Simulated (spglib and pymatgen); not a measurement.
**Ce2Ge2IrRh: one structure**

Given:

```
Ce2Ge2IrRh
1.0
    4.45620     0.00000     0.00000
    0.00000     7.46520     0.00000
    0.00000     0.00000     7.13832
Ce Ge Ir Rh
4 4 2 2
Cartesian
  2.22810   7.10023   3.71414
  2.22810   0.36497   0.14498
  0.00000   4.12870   3.43589
  0.00000   3.33650   7.00505
  2.22810   4.95607   1.26413
  2.22810   2.50913   4.83329
  0.00000   6.22381   5.87705
  0.00000   1.24139   2.30789
  2.22810   4.95323   5.63842
  2.22810   2.51197   2.06926
  0.00000   6.24031   1.48534
  0.00000   1.22489   5.05450
```

Q: Find the space group, the conventional cell and the occupied Wyckoff positions.

A: Orthorhombic, point group mm2, Pearson symbol oP12; the primitive cell holds 12 atoms. Sites, in one of the equivalent choices of origin:

Space group Pmc2₁ (No. 26); a = 4.4562 Å, b = 7.4652 Å, c = 7.1383 Å, α = β = γ = 90.00°

```
atom  site  symmetry       x       y       z
----  ----  --------  ------  ------  ------
Ce      2b       m..  0.5000  0.0489  0.0203
Ce      2a       m..  0.0000  0.5531  0.4813
Ge      2b       m..  0.5000  0.6639  0.1771
Ge      2a       m..  0.0000  0.1663  0.3233
Ir      2b       m..  0.5000  0.3365  0.2899
Rh      2a       m..  0.0000  0.1641  0.7081
```

Structure: Materials Project mp-1226896, relaxed with DFT. (spglib and pymatgen; tolerance 0.01 Å.)
